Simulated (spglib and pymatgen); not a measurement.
## ZrBr$_{3}$: a form to analyse

A powder of ZrBr$_{3}$ is hexagonal.

Simulated powder pattern, Cu Kα, λ = 1.54184 Å (kinematic, ideal powder, no thermal factors, no anomalous dispersion; the 18 strongest lines at most, above 1 %, up to 2θ = 90°):

| 2θ (°) | I/Imax (%) |
|---|---|
| 14.72 | 69 |
| 28.69 | 9.5 |
| 29.44 | 100 |
| 32.39 | 11 |
| 38.84 | 48 |
| 39.61 | 6.9 |
| 41.75 | 12 |
| 45.19 | 37 |
| 49.64 | 11 |
| 51.29 | 20 |
| 54.41 | 8.1 |
| 54.85 | 16 |
| 61.08 | 12 |
| 70.72 | 7.3 |
| 73.71 | 12 |
| 77.65 | 15 |
| 79.14 | 11 |
| 88.00 | 8.1 |

Question: Index the lines and give the lattice centring and cell parameters.

Answer: Centring P, a = b = 6.9508 Å, c = 6.2239 Å, α = β = 90.00°, γ = 120.00°. Lines: 14.72° (1 0 -1 0), 28.69° (0002), 29.44° (1 1 -2 1), 32.39° (1 0 -1 2), 38.84° (1 1 -2 2), 39.61° (2 1 -3 0), 41.75° (2 0 -2 2), 45.19° (3 0 -3 0), 49.64° (2 1 -3 2), 51.29° (1 1 -2 3), 54.41° (3 0 -3 2), 54.85° (2 2 -4 1), 61.08° (2 2 -4 2), 70.72° (2 2 -4 3), 73.71° (4 1 -5 1), 77.65° (3 0 -3 4), 79.14° (4 1 -5 2), 88.00° (4 1 -5 3). The structure behind the pattern has space group P6₃/mcm (No. 193); the lines alone need not fix it.

Structure: Materials Project mp-23247, relaxed with DFT. Worked out with spglib and pymatgen to 0.01 Å.
